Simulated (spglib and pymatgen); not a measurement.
Space group Fm-3m (No. 225); a = b = c = 8.9054 Å, α = β = γ = 90.00°

| atom | site | symmetry | x | y | z |
|---|---|---|---|---|---|
| Cs | 8c | -43m | 0.2500 | 0.2500 | 0.2500 |
| Na | 4b | m-3m | 0.5000 | 0.5000 | 0.5000 |
| Ru | 4a | m-3m | 0.0000 | 0.0000 | 0.0000 |
| F | 24e | 4m.m | 0.0000 | 0.0000 | 0.2296 |

Task: Expand the sites to the full conventional cell.

Result: 40 atoms, in fractional coordinates:

```
atom       x       y       z
----  ------  ------  ------
Cs    0.2500  0.2500  0.2500
Cs    0.2500  0.2500  0.7500
Cs    0.2500  0.7500  0.2500
Cs    0.2500  0.7500  0.7500
Cs    0.7500  0.2500  0.2500
Cs    0.7500  0.2500  0.7500
Cs    0.7500  0.7500  0.2500
Cs    0.7500  0.7500  0.7500
Na    0.0000  0.0000  0.5000
Na    0.0000  0.5000  0.0000
Na    0.5000  0.0000  0.0000
Na    0.5000  0.5000  0.5000
Ru    0.0000  0.0000  0.0000
Ru    0.0000  0.5000  0.5000
Ru    0.5000  0.0000  0.5000
Ru    0.5000  0.5000  0.0000
F     0.0000  0.0000  0.2296
F     0.0000  0.0000  0.7704
F     0.0000  0.2296  0.0000
F     0.0000  0.2704  0.5000
F     0.0000  0.5000  0.2704
F     0.0000  0.5000  0.7296
F     0.0000  0.7296  0.5000
F     0.0000  0.7704  0.0000
F     0.2296  0.0000  0.0000
F     0.2296  0.5000  0.5000
F     0.2704  0.0000  0.5000
F     0.2704  0.5000  0.0000
F     0.5000  0.0000  0.2704
F     0.5000  0.0000  0.7296
F     0.5000  0.2296  0.5000
F     0.5000  0.2704  0.0000
F     0.5000  0.5000  0.2296
F     0.5000  0.5000  0.7704
F     0.5000  0.7296  0.0000
F     0.5000  0.7704  0.5000
F     0.7296  0.0000  0.5000
F     0.7296  0.5000  0.0000
F     0.7704  0.0000  0.0000
F     0.7704  0.5000  0.5000
```

Structure: Materials Project mp-1112013, relaxed with DFT. (spglib and pymatgen; tolerance 0.01 Å.)
